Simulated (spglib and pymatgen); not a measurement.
Space group R-3, hexagonal axes (No. 148); a = b = 6.243 Å, c = 15.177 Å, α = β = 90.00°, γ = 120.00°

```tsv
atom	site	symmetry	x	y	z
Ba	6c	3.	0.0000	0.0000	0.2499
Ce	3b	-3.	0.0000	0.0000	0.5000
Pb	3a	-3.	0.0000	0.0000	0.0000
O	18f	1	0.1162	0.3313	0.0829
```

### Question
List all atoms of the conventional cell.

### Answer
30 atoms, in fractional coordinates:

```tsv
atom	x	y	z
Ba	0.0000	0.0000	0.2499
Ba	0.0000	0.0000	0.7501
Ba	0.3333	0.6667	0.4168
Ba	0.3333	0.6667	0.9166
Ba	0.6667	0.3333	0.0834
Ba	0.6667	0.3333	0.5832
Ce	0.0000	0.0000	0.5000
Ce	0.3333	0.6667	0.1667
Ce	0.6667	0.3333	0.8333
Pb	0.0000	0.0000	0.0000
Pb	0.3333	0.6667	0.6667
Pb	0.6667	0.3333	0.3333
O	0.0020	0.4516	0.7496
O	0.1162	0.3313	0.0829
O	0.1182	0.7829	0.5838
O	0.2151	0.8838	0.0829
O	0.2171	0.3354	0.5838
O	0.3313	0.2151	0.9171
O	0.3354	0.1182	0.4162
O	0.4495	0.9980	0.7496
O	0.4516	0.4495	0.2504
O	0.5484	0.5505	0.7496
O	0.5505	0.0020	0.2504
O	0.6646	0.8818	0.5838
O	0.6687	0.7849	0.0829
O	0.7829	0.6646	0.4162
O	0.7849	0.1162	0.9171
O	0.8818	0.2171	0.4162
O	0.8838	0.6687	0.9171
O	0.9980	0.5484	0.2504
```

Coordinates from mp-1228392 of the Materials Project (computed, not measured). Analysis: spglib and pymatgen, 0.01 Å.
